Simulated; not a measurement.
Trial structure: Be2(CH3)4, start arrangement: direct bond, ends staggered.

```xyz
18

Be     0.0000     0.0000    -0.9600
Be     0.0000     0.0000     0.9600
C      1.4896     0.0000    -1.8200
H      2.3184     0.0000    -1.1121
H      1.5478    -0.8898    -2.4468
H      1.5478     0.8898    -2.4468
C     -1.4896     0.0000    -1.8200
H     -1.2909     0.0000    -2.8917
H     -2.0615    -0.8898    -1.5570
H     -2.0615     0.8898    -1.5570
C      0.0000     1.4896     1.8200
H     -1.0275     1.8047     2.0019
H      0.5137     1.3598     2.7725
H      0.5137     2.2496     1.2313
C      0.0000    -1.4896     1.8200
H     -1.0275    -1.8047     2.0019
H      0.5137    -2.2496     1.2313
H      0.5137    -1.3598     2.7725
```
Charge 0, spin multiplicity 1.

Level of theory: PBE-D3(BJ)/def2-TZVP, restricted as run.

After 15 energy evaluations the energy has fallen by 56.2 kcal/mol and it ends as a complex of C2H6Be + C2H6Be (closest contact H10···H12 2.9 Å), SMILES [CH3][Be][CH3].[CH3][Be][CH3]. Against the start: No longer counted as bonds: Be1–Be2 (1.92 → 3.07 Å). The end point (Cs): probably a shallow saddle point (37i cm⁻¹, 17i cm⁻¹; another run reaches a lower structure with the same bonds).

Final geometry:
```xyz
18

Be     0.0569     0.0000    -1.5313
Be    -0.0737     0.0000     1.5355
C      1.7378     0.0000    -1.6611
H      2.2433     0.0000    -0.6816
H      2.1059    -0.8854    -2.2063
H      2.1059     0.8854    -2.2063
C     -1.6284     0.0000    -1.4462
H     -2.0736     0.0000    -2.4562
H     -2.0265    -0.8864    -0.9262
H     -2.0265     0.8864    -0.9262
C     -0.0563     1.6865     1.5558
H     -1.0698     2.1114     1.4680
H      0.3740     2.0759     2.4941
H      0.5414     2.1163     0.7350
C     -0.0563    -1.6865     1.5558
H     -1.0698    -2.1114     1.4680
H      0.5414    -2.1163     0.7350
H      0.3740    -2.0759     2.4941
```

Another start of this set ends 18.9 kcal/mol lower at this level (three-dimensional, 18 bonds (2 Be with 3 neighbours, 2 C with 4 neighbours, 2 C with 5 neighbours); C2v). Distances between the pieces and their soft modes are only loosely converged. Bonds are judged by distance (1.2 times the sum of covalent radii, 1.32 for bridging hydrogen, 1.5 where pieces are held stiffly; atoms across a flat four-ring of two O, N, S or halogen bridges, and doubly bridged s-block atoms, are not joined).
